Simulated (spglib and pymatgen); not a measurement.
## Zn$_{3}$(PS$_{4}$)$_{2}$: a form to analyse

This cell was written in a non-standard basis with a shifted origin.

```cif
data_P4S16Zn6
_chemical_formula_sum 'P4 S16 Zn6'
_space_group_name_H-M_alt 'P 1'
_space_group_IT_number 1
_cell_length_a 12.13153
_cell_length_b 7.90562
_cell_length_c 9.20191
_cell_angle_alpha 90.000
_cell_angle_beta 139.333
_cell_angle_gamma 90.000
loop_
_space_group_symop_operation_xyz
  'x, y, z'
loop_
_atom_site_label
_atom_site_type_symbol
_atom_site_fract_x
_atom_site_fract_y
_atom_site_fract_z
_atom_site_occupancy
P1 P 0.61075 0.27545 0.33469 1
P2 P 0.62389 0.77545 0.84783 1
P3 P 0.12389 0.76231 0.84783 1
P4 P 0.11075 0.26231 0.33469 1
S1 S 0.61507 0.54200 0.72739 1
S2 S 0.63162 0.48541 0.23098 1
S3 S 0.90079 0.28318 0.24931 1
S4 S 0.34420 0.27113 0.67976 1
S5 S 0.13162 0.05235 0.23098 1
S6 S 0.11507 0.99576 0.72739 1
S7 S 0.61957 0.04200 0.23189 1
S8 S 0.40079 0.25458 0.24931 1
S9 S 0.60302 0.98541 0.70238 1
S10 S 0.39044 0.76663 0.72600 1
S11 S 0.83385 0.75458 0.18237 1
S12 S 0.11957 0.49576 0.23189 1
S13 S 0.89044 0.77113 0.72600 1
S14 S 0.84420 0.26663 0.67976 1
S15 S 0.33385 0.78318 0.18237 1
S16 S 0.10302 0.55235 0.70238 1
Zn1 Zn 0.86732 0.01888 0.32314 1
Zn2 Zn 0.86732 0.51888 0.84126 1
Zn3 Zn 0.86732 0.01888 0.85938 1
Zn4 Zn 0.36732 0.01888 0.84126 1
Zn5 Zn 0.36732 0.51888 0.85938 1
Zn6 Zn 0.36732 0.51888 0.32314 1
```

Problem. Reduce this cell to its standard setting and name the space group.

Solution. Tetragonal, point group -42m, Pearson symbol tP26; the primitive cell holds 26 atoms. Sites, in one of the equivalent choices of origin:

Space group P-4n2 (No. 118); a = b = 7.9056 Å, c = 9.2019 Å, α = β = γ = 90.00°

```tsv
atom	site	symmetry	x	y	z
Zn	4h	2..	0.5000	0.0000	0.0181
Zn	2b	-4..	0.0000	0.0000	0.5000
P	4g	..2	0.7434	0.2434	0.2500
S	8i	1	0.2477	0.5231	0.1384
S	8i	1	0.7643	0.0335	0.1254
```

The structure is the DFT-relaxed one (GGA, GGA+U or r2SCAN) of Materials Project entry mp-30311. Worked out with spglib and pymatgen to 0.01 Å.
